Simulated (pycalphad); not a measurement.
## Effect of Zn content in Sn-Zn

Source of the numbers: pycalphad with the COST 507 light-alloy database (1999); pressure 1 atm. The database dates from 1999; later assessments differ in places, in temperatures and in the compounds included. Amounts are mole fractions of atoms.

| alloy | liquidus (°C) | first solid | solidus (°C) | phases at 227 °C |
|---|---|---|---|---|
| Sn-18.75Zn (at.%) | 228 | HCP_ZN | 199 | LIQUID 1.00, HCP_ZN under 0.01 |
| Sn-56.25Zn (at.%) | 347 | HCP_ZN | 199 | LIQUID 0.54, HCP_ZN 0.46 |
| Sn-75Zn (at.%) | ___ | HCP_ZN | 199 | ___ |

Question: Some entries are withheld; supply them.

Answer: 
- Sn-75Zn (at.%), liquidus (°C): 369
- Sn-75Zn (at.%), phases at 227 °C: HCP_ZN 0.69, LIQUID 0.31

HCP_ZN is hcp (Zn).
